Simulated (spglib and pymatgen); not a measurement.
Space group Pnma (No. 62); a = 6.912 Å, b = 4.299 Å, c = 7.505 Å, α = β = γ = 90.00°

| atom | site | symmetry | x | y | z |
|---|---|---|---|---|---|
| Dy | 4c | .m. | 0.4994 | 0.2500 | 0.3041 |
| Ge | 4c | .m. | 0.2101 | 0.2500 | 0.6050 |
| Rh | 4c | .m. | 0.1550 | 0.7500 | 0.4324 |

The cell is strained by +2 % along [001]; perpendicular directions and fractional coordinates are kept.

Task: What space group results, and how do the sites split?

Result: Orthorhombic, point group mmm (order 8, from 8), Pearson symbol oP12. (No energy is implied.) Sites in one of the equivalent settings:

Space group Pnma (No. 62); a = 6.912 Å, b = 4.299 Å, c = 7.655 Å, α = β = γ = 90.00°

```json
[
 {"atom": "Dy", "site": "4c", "symmetry": ".m.", "x": "0.4994", "y": "0.2500", "z": "0.3041"},
 {"atom": "Ge", "site": "4c", "symmetry": ".m.", "x": "0.2101", "y": "0.2500", "z": "0.6050"},
 {"atom": "Rh", "site": "4c", "symmetry": ".m.", "x": "0.1550", "y": "0.7500", "z": "0.4324"}
]
```

The structure is the DFT-relaxed one (GGA, GGA+U or r2SCAN) of Materials Project entry mp-9529. Analysis: spglib and pymatgen, 0.01 Å.
